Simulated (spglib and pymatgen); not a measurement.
## Sm₂ZnTe₂(SO₇)₂ structure problem

Space group P-1 (No. 2); a = 5.372 Å, b = 8.025 Å, c = 8.273 Å, α = 63.98°, β = 73.23°, γ = 85.82°

```json
[
 {"atom": "Sm", "site": "2i", "symmetry": "1", "x": "0.0875", "y": "0.2523", "z": "0.0144"},
 {"atom": "Zn", "site": "1b", "symmetry": "-1", "x": "0.0000", "y": "0.0000", "z": "0.5000"},
 {"atom": "Te", "site": "2i", "symmetry": "1", "x": "0.5191", "y": "0.2668", "z": "0.3417"},
 {"atom": "S", "site": "2i", "symmetry": "1", "x": "0.2304", "y": "0.7526", "z": "0.2533"},
 {"atom": "O", "site": "2i", "symmetry": "1", "x": "0.0971", "y": "0.5942", "z": "0.2580"},
 {"atom": "O", "site": "2i", "symmetry": "1", "x": "0.1246", "y": "0.7722", "z": "0.4297"},
 {"atom": "O", "site": "2i", "symmetry": "1", "x": "0.5143", "y": "0.7280", "z": "0.2214"},
 {"atom": "O", "site": "2i", "symmetry": "1", "x": "0.1781", "y": "0.9211", "z": "0.0905"},
 {"atom": "O", "site": "2i", "symmetry": "1", "x": "0.7490", "y": "0.4337", "z": "0.1086"},
 {"atom": "O", "site": "2i", "symmetry": "1", "x": "0.2803", "y": "0.1916", "z": "0.2526"},
 {"atom": "O", "site": "2i", "symmetry": "1", "x": "0.7506", "y": "0.0739", "z": "0.3374"}
]
```

### Question
Which lines does a powder of this crystal give with Mo Kα radiation (λ = 0.71073 Å)?

### Answer
Simulated powder pattern, Mo Kα, λ = 0.71073 Å (kinematic, ideal powder, no thermal factors, no anomalous dispersion; the 30 strongest lines at most, above 1 %, up to 2θ = 45°):

```tsv
2θ (°)	d (Å)	I/Imax (%)	hkl
5.72	7.123	14	(001)
6.04	6.750	65	(011)
8.35	4.879	28	(101)
10.22	3.991	16	(021)
10.32	3.953	28	(012)
10.96	3.722	33	(-1 1 1)
11.04	3.693	51	(-1 0 1)
11.10	3.675	80	(112)
11.33	3.599	100	(020)
11.93	3.421	44	(102)
12.37	3.300	36	(121)
13.52	3.020	67	(-1 2 1)
13.73	2.974	40	(1 1 -1)
15.03	2.716	39	(1 -1 2)
15.72	2.598	36	(-1 0 2)
15.78	2.589	30	(211)
15.84	2.579	15	(-1 2 2)
15.94	2.563	27	(023)
16.70	2.447	38	(132)
16.84	2.427	23	(2 -1 1)
17.22	2.374	24	(003)
17.62	2.320	17	(-1 3 1)
17.89	2.286	24	(1 2 -1)
18.75	2.182	31	(213)
21.35	1.919	22	(-2 1 2)
22.46	1.825	16	(-1 4 1)+(1 2 -2)
22.78	1.799	23	(040)
24.09	1.703	20	(2 -3 1)
24.52	1.674	20	(0 -2 3)
24.96	1.645	14	(3 -1 2)
```

The structure is the DFT-relaxed one (GGA, GGA+U or r2SCAN) of Materials Project entry mp-1190396. (spglib and pymatgen; tolerance 0.01 Å.)
